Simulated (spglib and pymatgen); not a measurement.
Space group R3c, hexagonal axes (No. 161); a = 6.2617 Å, b = 6.2617 Å, c = 38.2203 Å, α = 90.00°, β = 90.00°, γ = 120.00°

```
atom  site  symmetry       x       y       z
----  ----  --------  ------  ------  ------
Nb      6a        3.  0.0000  0.0000  0.4961
Nb     18b         1  0.0041  0.3705  0.2486
Ag      6a        3.  0.0000  0.0000  0.1714
Ag      6a        3.  0.0000  0.0000  0.3261
O      18b         1  0.2498  0.2692  0.0332
O       6a        3.  0.0000  0.0000  0.4071
O       6a        3.  0.0000  0.0000  0.0969
O      18b         1  0.4126  0.0764  0.0849
O      18b         1  0.4106  0.0596  0.3045
```

**Question.** List the strongest reflections for Cu Kα1 radiation (λ = 1.54056 Å).

**Answer.** Simulated powder pattern, Cu Kα1, λ = 1.54056 Å (kinematic, ideal powder, no thermal factors, no anomalous dispersion; the 30 strongest lines at most, above 1 %, up to 2θ = 90°):

| 2θ (°) | d (Å) | I/Imax (%) | hkl |
|---|---|---|---|
| 24.82 | 3.585 | 3.6 | (0 1 -1 8) |
| 27.99 | 3.185 | 45 | (0 0 0 12) |
| 28.49 | 3.131 | 9.6 | (1 1 -2 0) |
| 28.55 | 3.124 | 3.6 | (1 0 -1 10) |
| 29.35 | 3.040 | 40 | (1 1 -2 3) |
| 31.82 | 2.810 | 100 | (1 1 -2 6) |
| 33.35 | 2.684 | 3.5 | (2 0 -2 2) |
| 35.60 | 2.520 | 7.4 | (1 1 -2 9) |
| 36.83 | 2.438 | 2.9 | (0 1 -1 14) |
| 40.36 | 2.233 | 10 | (1 1 -2 12) |
| 44.22 | 2.047 | 3.9 | (2 1 -3 1) |
| 45.80 | 1.980 | 4.7 | (1 2 -3 5) |
| 45.88 | 1.976 | 9.4 | (1 1 -2 15) |
| 47.21 | 1.924 | 2.3 | (2 0 -2 14) |
| 50.45 | 1.808 | 31 | (3 0 -3 0) |
| 50.90 | 1.792 | 2.3 | (0 2 -2 16) |
| 51.99 | 1.757 | 26 | (1 1 -2 18) |
| 57.85 | 1.593 | 4.8 | (0 0 0 24) |
| 58.62 | 1.573 | 5.9 | (1 1 -2 21) |
| 58.68 | 1.572 | 28 | (0 3 -3 12)+(3 0 -3 12) |
| 59.44 | 1.554 | 3.9 | (2 2 -4 3) |
| 60.89 | 1.520 | 13 | (2 2 -4 6) |
| 63.26 | 1.469 | 2.6 | (2 2 -4 9) |
| 66.50 | 1.405 | 2.6 | (2 2 -4 12) |
| 75.37 | 1.260 | 6.9 | (2 2 -4 18) |
| 80.28 | 1.195 | 8.5 | (3 0 -3 24)+(0 3 -3 24) |
| 81.22 | 1.183 | 2.3 | (4 1 -5 0) |
| 81.50 | 1.180 | 3.7 | (1 1 -2 30) |
| 82.92 | 1.163 | 10 | (4 1 -5 6)+(1 4 -5 6) |
| 87.96 | 1.109 | 2.4 | (4 1 -5 12)+(1 4 -5 12) |

Structure: Materials Project mp-984755, relaxed with DFT. Worked out with spglib and pymatgen to 0.01 Å.
